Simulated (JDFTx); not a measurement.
An input for a modified build of JDFTx (MgRh(100), soft-sphere model, water, 2 M NaCl; bohr, hartree) and the course of its log:

```
lattice \
  5.8333010878 0.0000000000 0.0000000000 \
  0.0000000000 5.8333010878 0.0000000000 \
  0.0000000000 0.0000000000 41.9519199667
coords-type Lattice
ion Mg 0.0000000000 0.0000000000 -0.0695236490 0
ion Mg 0.0000000000 0.0000000000 0.0695236490 0
ion Rh 0.5000000000 0.5000000000 -0.1358737157 0
ion Rh 0.5000000000 0.5000000000 0.0000000000 0
ion Rh 0.5000000000 0.5000000000 0.1358737157 0
ion-species pseudo/mg_pbe_v1.4.upf
ion-species pseudo/rh_pbe_v1.4.upf
elec-cutoff 20 100
elec-ex-corr gga-PBE
coulomb-interaction Slab 001
coulomb-truncation-embed 0 0 0
kpoint-folding 8 8 1
elec-smearing Fermi 0.01
elec-n-bands 45
target-mu -0.062106
electronic-scf nIterations 100 energyDiffThreshold 1e-07
fluid LinearPCM
pcm-variant SoftSphere
fluid-solvent H2O
fluid-cation Na+ 2
fluid-anion Cl- 2
fluid-minimize nIterations 400 knormThreshold 1e-12
wavefunction read f2.wfns
elec-initial-eigenvals f2.eigenvals
elec-initial-fillings read f2.fillings
fluid-initial-state f2.fluidState
dump-name f2_u0.$VAR
dump End State Ecomponents EigStats BandEigs Forces ElecDensity IonicPositions Fillings Kpoints Dtot FluidDebug BoundCharge FluidDensity
```

```
[one cycle in 5 is shown, and the last three; fluid-solver lines are left out]
	FillingsUpdate:  mu: -0.062106000  nElectrons: 68.278999
SCF: Cycle:  0   G: -366.049222092825858   dG: +3.800e-01   |Residual|: 2.729e-01   |deigs|: 3.760e-06
	FillingsUpdate:  mu: -0.062106000  nElectrons: 66.291777
SCF: Cycle:  5   G: -366.426710297757154   dG: -7.658e-02   |Residual|: 5.716e-02   |deigs|: 5.318e-03
	FillingsUpdate:  mu: -0.062106000  nElectrons: 65.885742
SCF: Cycle: 10   G: -366.439097168070134   dG: +5.063e-04   |Residual|: 1.882e-02   |deigs|: 6.050e-04
	FillingsUpdate:  mu: -0.062106000  nElectrons: 66.400294
SCF: Cycle: 15   G: -366.444500921785618   dG: -7.735e-04   |Residual|: 5.005e-03   |deigs|: 1.862e-03
	FillingsUpdate:  mu: -0.062106000  nElectrons: 66.142341
SCF: Cycle: 20   G: -366.441476761006243   dG: +5.018e-03   |Residual|: 8.932e-03   |deigs|: 1.054e-02
	FillingsUpdate:  mu: -0.062106000  nElectrons: 65.878430
SCF: Cycle: 25   G: -366.436087991407931   dG: +6.491e-03   |Residual|: 4.412e-02   |deigs|: 9.855e-03
	FillingsUpdate:  mu: -0.062106000  nElectrons: 65.907622
SCF: Cycle: 30   G: -366.437693323626206   dG: +2.099e-04   |Residual|: 1.630e-02   |deigs|: 3.943e-04
	FillingsUpdate:  mu: -0.062106000  nElectrons: 65.970870
SCF: Cycle: 35   G: -366.440667924461252   dG: -1.216e-04   |Residual|: 7.032e-03   |deigs|: 5.800e-04
	FillingsUpdate:  mu: -0.062106000  nElectrons: 65.843315
SCF: Cycle: 40   G: -366.437318633841471   dG: +2.311e-03   |Residual|: 1.057e-02   |deigs|: 3.117e-03
	FillingsUpdate:  mu: -0.062106000  nElectrons: 66.130038
SCF: Cycle: 45   G: -366.442491949091334   dG: +1.460e-03   |Residual|: 3.676e-03   |deigs|: 3.962e-03
	FillingsUpdate:  mu: -0.062106000  nElectrons: 66.380934
SCF: Cycle: 50   G: -366.445040208818625   dG: -4.049e-03   |Residual|: 4.534e-03   |deigs|: 1.038e-02
	FillingsUpdate:  mu: -0.062106000  nElectrons: 66.473800
SCF: Cycle: 55   G: -366.445710863657268   dG: -2.384e-05   |Residual|: 5.513e-03   |deigs|: 5.446e-05
	FillingsUpdate:  mu: -0.062106000  nElectrons: 66.136426
SCF: Cycle: 60   G: -366.442141953768441   dG: +4.415e-03   |Residual|: 5.201e-03   |deigs|: 1.050e-02
	FillingsUpdate:  mu: -0.062106000  nElectrons: 66.625418
SCF: Cycle: 65   G: -366.446874431915205   dG: -1.361e-03   |Residual|: 7.158e-03   |deigs|: 2.198e-03
	FillingsUpdate:  mu: -0.062106000  nElectrons: 66.764625
SCF: Cycle: 70   G: -366.449243261695301   dG: -1.026e-02   |Residual|: 7.030e-03   |deigs|: 1.834e-02
	FillingsUpdate:  mu: -0.062106000  nElectrons: 66.284319
SCF: Cycle: 75   G: -366.444102371563872   dG: -1.554e-03   |Residual|: 3.013e-03   |deigs|: 4.075e-03
	FillingsUpdate:  mu: -0.062106000  nElectrons: 66.030729
SCF: Cycle: 80   G: -366.440555309402100   dG: -1.352e-03   |Residual|: 1.044e-02   |deigs|: 2.203e-03
	FillingsUpdate:  mu: -0.062106000  nElectrons: 66.280745
SCF: Cycle: 85   G: -366.444105040174691   dG: -1.315e-03   |Residual|: 3.304e-03   |deigs|: 2.800e-03
	FillingsUpdate:  mu: -0.062106000  nElectrons: 66.493599
SCF: Cycle: 90   G: -366.446417562826184   dG: -1.356e-03   |Residual|: 5.277e-03   |deigs|: 2.752e-03
	FillingsUpdate:  mu: -0.062106000  nElectrons: 66.311743
SCF: Cycle: 95   G: -366.443974288389256   dG: +5.647e-05   |Residual|: 3.282e-03   |deigs|: 1.958e-04
	FillingsUpdate:  mu: -0.062106000  nElectrons: 66.234637
SCF: Cycle: 97   G: -366.443286442416195   dG: +3.814e-04   |Residual|: 3.464e-03   |deigs|: 9.733e-04
	FillingsUpdate:  mu: -0.062106000  nElectrons: 66.594670
SCF: Cycle: 98   G: -366.447095640406815   dG: -3.809e-03   |Residual|: 6.191e-03   |deigs|: 8.429e-03
	FillingsUpdate:  mu: -0.062106000  nElectrons: 66.462229
SCF: Cycle: 99   G: -366.445779150036856   dG: +1.316e-03   |Residual|: 4.836e-03   |deigs|: 1.999e-03
SCF: None of the convergence criteria satisfied after 100 iterations.
IonicMinimize: Iter:   0  G: -366.445779150036856  |grad|_K:  0.000e+00
IonicMinimize: Converged (|grad|_K<1.000000e-04).
```

This run gave no converged result. The electronic loop ended without meeting its threshold, so the last energy, electron count and forces aren't results.
